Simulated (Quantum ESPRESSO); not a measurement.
Field gradients of Cs3SbI6 from PBE PAW (JTH datasets; density from pw.x of a modified build of Quantum ESPRESSO, gradients reconstructed from it by a script), 20 Ha, k-mesh 3×3×3 through Γ:

```
CELL_PARAMETERS angstrom
      0.00000     6.65813     6.65813
      6.65813     0.00000     6.65813
      6.65813     6.65813     0.00000
ATOMIC_POSITIONS crystal
  Cs 0.75000 0.75000 0.75000
  Cs 0.25000 0.25000 0.25000
  Cs 0.50000 0.50000 0.50000
  Sb 0.00000 0.00000 0.00000
  I  0.77232 0.22768 0.22768
  I  0.22768 0.77232 0.77232
  I  0.22768 0.77232 0.22768
  I  0.77232 0.22768 0.77232
  I  0.22768 0.22768 0.77232
  I  0.77232 0.77232 0.22768
```
Geometry: a computed entry of the Materials Project; it was not checked against measured cells. It is Cs3SbI6 in Fm-3m; whether this form has been observed was not checked. Stability against distortions was not tested.

Vzz is the sum of three terms, each taken along its main axis: the smooth valence density, the ions (nucleus and frozen core) with the augmentation charges of all other spheres, and the all-electron minus smooth density in the atom's own sphere. The split hangs on the datasets.  Cores are frozen. I had no test against all-electron runs. Spin–orbit coupling is left out, a limit on I.

```
site                         smooth valence density  ions and other spheres  own sphere  Vzz (a.u.)
---------------------------  ----------------------  ----------------------  ----------  ----------
I (atoms 5, 6, 7, 8, 9, 10)                  -0.076                   0.115  (withheld)  (withheld)
```

What belongs in the gaps?


- I (atoms 5, 6, 7, 8, 9, 10), own sphere: 3.807
- I (atoms 5, 6, 7, 8, 9, 10), Vzz (a.u.): 3.847
